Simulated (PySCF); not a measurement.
Gas-phase reaction: 2 SeF4 + Si2O2 ⇌ 2 SiSe + 2 O + 4 F2

Computed with PySCF (xtb for GFN2) and rigid-rotor harmonic-oscillator thermochemistry at 1 bar. † marks an energy on the PBE0/def2-TZVP geometry and frequencies; other levels use their own. Open shells (unrestricted): O (multiplicity 3); the rest are closed-shell singlets. GFN2 has no spin-polarisation term. Spin-orbit splitting is ignored; it lowers the true energy and changes the entropy of O. Se: all electrons, no relativistic terms. Si2O2: computed as isolated molecules; such fragments, hydroxides, amides, oligomers or adducts are transient or little studied in the gas. Warning, point group unlike the PBE0 one: SeF4 (GFN2-xTB).

PBE0/def2-SVP† gives ΔH°(298 K) = 2588 kJ.

What do PBE/def2-SVP, GFN2-xTB, BLYP/def2-TZVP† give?

PBE/def2-SVP: 2672 kJ; GFN2-xTB: 3216 kJ; BLYP/def2-TZVP†: 2702 kJ. For scale, ΔH°(298 K) is 2588 kJ at this level, 2823 kJ at ωB97M-V/def2-TZVP†, and runs from 2126 to 3216 kJ over the 20 levels computed.
